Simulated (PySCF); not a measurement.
Gas-phase reaction: CS₂ + 3 C₃H₆ (propylene) ⇌ 2 (CH₃)₂S + 6 CH

Method: PySCF energies (xtb for GFN2) plus ideal-gas RRHO corrections (1 bar). † marks an energy on the PBE0/def2-TZVP geometry and frequencies; other levels use their own. Open shells (unrestricted): CH (multiplicity 2); the rest are closed-shell singlets. GFN2 has no spin-polarisation term. Spin-orbit splitting is ignored; it lowers the true energy and changes the entropy of CH. Warning, spin contamination: CH (BLYP/def2-TZVP†, PBE/def2-SVP, PBE0/def2-QZVP†, PBE0/def2-TZVP, r2SCAN/def2-TZVP†, LDA/def2-TZVP†, ωB97M-V/def2-TZVP†).

```json
[
 {"level": "BLYP/def2-TZVP†", "ΔH°(298 K), kJ": "3314"},
 {"level": "GFN2-xTB", "ΔH°(298 K), kJ": "___"},
 {"level": "PBE/def2-SVP", "ΔH°(298 K), kJ": "3584"},
 {"level": "PBE0/def2-QZVP†", "ΔH°(298 K), kJ": "3391"},
 {"level": "PBE0/def2-TZVP", "ΔH°(298 K), kJ": "3396"},
 {"level": "r2SCAN/def2-TZVP†", "ΔH°(298 K), kJ": "___"},
 {"level": "LDA/def2-TZVP†", "ΔH°(298 K), kJ": "___"},
 {"level": "ωB97M-V/def2-TZVP†", "ΔH°(298 K), kJ": "___"}
]
```

**Question.** Some entries are withheld; supply them.

**Answer.** 
- GFN2-xTB, ΔH°(298 K), kJ: 3848
- r2SCAN/def2-TZVP†, ΔH°(298 K), kJ: 3389
- LDA/def2-TZVP†, ΔH°(298 K), kJ: 3920
- ωB97M-V/def2-TZVP†, ΔH°(298 K), kJ: 3315
